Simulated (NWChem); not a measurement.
```
          SMILES   formula  geometry optimised at
-  -------------  --------  ---------------------
A  C=C([SiH3])Cl  C2H5ClSi    PBE-D3(BJ)/def2-SVP
B        CB[SeH]    CH5BSe    PBE-D3(BJ)/def2-SVP
C      CN[SiH2]F   CH6FNSi          PBE0/def2-SVP
D      CB1COC1=O   C3H5BO2    PBE-D3(BJ)/def2-SVP
```

**Question.** Rank by dipole moment, lowest first, as NWChem gives it at B3LYP/6-31G*. Flexible species stand in one conformer each, which need not be the lowest.

**Answer.** B (0.69 D), A (1.56 D), C (2.13 D), D (4.61 D)
